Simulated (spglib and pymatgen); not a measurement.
```cif
data_LuMn6Sn6
_chemical_formula_sum 'Lu1 Mn6 Sn6'
_space_group_name_H-M_alt 'P6/mmm'
_space_group_IT_number 191
_space_group_name_Hall '-P 6 2'
_cell_length_a 5.44246
_cell_length_b 5.44246
_cell_length_c 8.99853
_cell_angle_alpha 90.000
_cell_angle_beta 90.000
_cell_angle_gamma 120.000
loop_
_atom_site_label
_atom_site_type_symbol
_atom_site_symmetry_multiplicity
_atom_site_Wyckoff_symbol
_atom_site_fract_x
_atom_site_fract_y
_atom_site_fract_z
_atom_site_occupancy
Lu1 Lu 1 a 0.00000 0.00000 0.00000 1
Mn1 Mn 6 i 0.50000 0.50000 0.24786 1
Sn1 Sn 2 c 0.33333 0.66667 0.00000 1
Sn2 Sn 2 d 0.33333 0.66667 0.50000 1
Sn3 Sn 2 e 0.00000 0.00000 0.33152 1
```

Task: Which lines does a powder of this crystal give with Cu Kα1 radiation (λ = 1.54056 Å)?

Result: Simulated powder pattern, Cu Kα1, λ = 1.54056 Å (kinematic, ideal powder, no thermal factors, no anomalous dispersion; the 30 strongest lines at most, above 1 %, up to 2θ = 90°):

```
2θ (°)  d (Å)  I/Imax (%)         hkl
------  -----  ----------  ----------
9.82    8.999         3.1      (0001)
19.72   4.499         6.3      (0002)
21.26   4.175         2.9  (1 0 -1 1)
29.76   3.000          11      (0003)
32.89   2.721         100  (1 1 -2 0)
35.44   2.531          48  (1 0 -1 3)
38.16   2.357          29  (2 0 -2 0)
38.64   2.328          88  (1 1 -2 2)
40.05   2.250          25      (0004)
43.30   2.088          41  (2 0 -2 2)
44.59   2.030          11  (1 0 -1 4)
44.94   2.015          25  (1 1 -2 3)
49.12   1.853          17  (2 0 -2 3)
52.75   1.734          16  (1 1 -2 4)
58.72   1.571          19  (3 0 -3 0)
60.38   1.532          20  (2 1 -3 3)
61.81   1.500         2.9      (0006)
62.57   1.483          21  (3 0 -3 2)
65.23   1.429         3.7  (1 0 -1 6)
66.95   1.397         5.8  (2 1 -3 4)
67.21   1.392         7.3  (3 0 -3 3)
68.96   1.361          27  (2 2 -4 0)
71.81   1.313          33  (1 1 -2 6)
73.45   1.288         6.2  (3 0 -3 4)
76.87   1.239         4.6  (2 2 -4 3)
80.00   1.198         9.0  (3 1 -4 3)
82.85   1.164          17  (2 2 -4 4)
84.35   1.147         3.6  (2 1 -3 6)
85.03   1.140         4.8  (4 0 -4 2)
89.23   1.097         3.3  (4 0 -4 3)
```

Coordinates from mp-1103835 of the Materials Project (computed, not measured). By spglib and pymatgen, symprec 0.01 Å.
